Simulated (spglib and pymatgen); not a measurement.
## In$_{2}$Ag$_{3}$(PO$_{4}$)$_{3}$: one structure

Space group C2/c (No. 15); a = 12.862 Å, b = 13.109 Å, c = 6.722 Å, α = 90.00°, β = 114.24°, γ = 90.00°

| atom | site | symmetry | x | y | z |
|---|---|---|---|---|---|
| In | 8f | 1 | 0.2291 | 0.1565 | 0.1537 |
| Ag | 4e | 2 | 0.0000 | 0.0009 | 0.2500 |
| Ag | 4e | 2 | 0.0000 | 0.2769 | 0.2500 |
| Ag | 4b | -1 | 0.0000 | 0.5000 | 0.0000 |
| P | 4e | 2 | 0.0000 | 0.7317 | 0.2500 |
| P | 8f | 1 | 0.2425 | 0.1012 | 0.6390 |
| O | 8f | 1 | 0.1789 | 0.1602 | 0.4209 |
| O | 8f | 1 | 0.4109 | 0.1601 | 0.2810 |
| O | 8f | 1 | 0.1718 | 0.0015 | 0.6288 |
| O | 8f | 1 | 0.2596 | 0.3294 | 0.1713 |
| O | 8f | 1 | 0.4467 | 0.3016 | 0.0448 |
| O | 8f | 1 | 0.1355 | 0.4252 | 0.3258 |

Question: List the strongest reflections for Cu Kα radiation (λ = 1.54184 Å).

Answer: Simulated powder pattern, Cu Kα, λ = 1.54184 Å (kinematic, ideal powder, no thermal factors, no anomalous dispersion; the 30 strongest lines at most, above 1 %, up to 2θ = 90°):

```
2θ (°)  d (Å)  I/Imax (%)       hkl
------  -----  ----------  --------
19.83   4.477         7.7     (021)
20.08   4.423          23     (111)
20.32   4.370          16     (220)
21.05   4.221          22  (-2 2 1)
29.14   3.065          13     (002)
29.52   3.026          45  (-3 1 2)
30.49   2.932          61     (400)
30.69   2.914         7.3     (330)
31.27   2.861         100     (240)
31.76   2.818          15  (-2 4 1)
32.46   2.758          15  (-4 0 2)
33.82   2.650          33     (112)
33.93   2.642          56  (-1 3 2)
35.30   2.542         7.2  (-4 2 2)
36.83   2.440         6.9  (-1 5 1)
41.17   2.193          18  (-3 1 3)
41.32   2.185          13     (060)
43.04   2.102          22  (-5 3 2)
47.35   1.920         9.9     (511)
49.31   1.848          24     (332)
52.08   1.756         7.2  (-6 4 2)
52.21   1.752         6.8     (460)
54.67   1.679          18     (640)
54.94   1.671         7.3  (-1 5 3)
55.40   1.658          10  (-2 0 4)
57.44   1.604          13  (-3 7 2)
60.08   1.540          12     (172)
62.48   1.486         8.2  (-4 4 4)
67.47   1.388         7.7     (044)
69.47   1.353         7.4     (204)
```

Coordinates from mp-559520 of the Materials Project (computed, not measured). Worked out with spglib and pymatgen to 0.01 Å.
